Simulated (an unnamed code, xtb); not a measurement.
One start, two levels: [Ga(Me)2(NH3)]+, start shape: pyramidal, angles summing to 284°.

```xyz
13

Ga     0.3653     0.7201     0.8514
C      1.4978    -0.8801     0.2985
H      2.4822    -0.5332    -0.0214
H      1.0171    -1.4127    -0.5242
H      1.6075    -1.5577     1.1486
C     -1.3419    -0.3639     1.0820
H     -1.0868    -1.4102     1.2554
H     -1.9531    -0.2820     0.1808
H     -1.9160     0.0195     1.9295
N     -0.1078     1.3479    -1.2766
H     -0.4724     0.5710    -1.8323
H      0.7186     1.6928    -1.7700
H     -0.8104     2.0884    -1.3216
```
Charge +1, spin multiplicity 1.

With GFN2-xTB (xtb 6.7.1) the first stationary point (minimum) lies 32.1 kcal/mol below the start; the intended bonds are there, in a shape that is T-shaped, trans C/C; point group C1.

Question: What does B3LYP (VWN5)/def2-TZVP, restricted in the unnamed code give from the same start?

Answer: The same connectivity: the first stationary point (minimum) lies 49.3 kcal/mol below the start; the intended bonds are there, in a shape that is planar with angles of 105°, 105° and 150°; point group C1.
Distances (Å): Ga1–C2 1.946, Ga1–C6 1.946, Ga1–N10 2.145, C2–H3 1.092, C2–H4 1.092, C2–H5 1.089, C6–H7 1.089, C6–H8 1.092, C6–H9 1.092, N10–H11 1.021, N10–H12 1.019, N10–H13 1.020; angles (°): C2–Ga1–C6 149.8, C2–Ga1–N10 105.1, C6–Ga1–N10 105.1, Ga1–C2–H3 110.0, Ga1–C2–H4 110.3, Ga1–C2–H5 110.4, H3–C2–H4 108.4, H3–C2–H5 108.8, H4–C2–H5 109.0, Ga1–C6–H7 110.4, Ga1–C6–H8 110.3, Ga1–C6–H9 110.0, H7–C6–H8 109.0, H7–C6–H9 108.8 (the first ones only).  Bonds are judged by distance (1.2 times the sum of covalent radii, 1.32 for bridging hydrogen, 1.5 where pieces are held stiffly; atoms across a flat four-ring of two O, N, S or halogen bridges, and doubly bridged s-block atoms, are not joined).
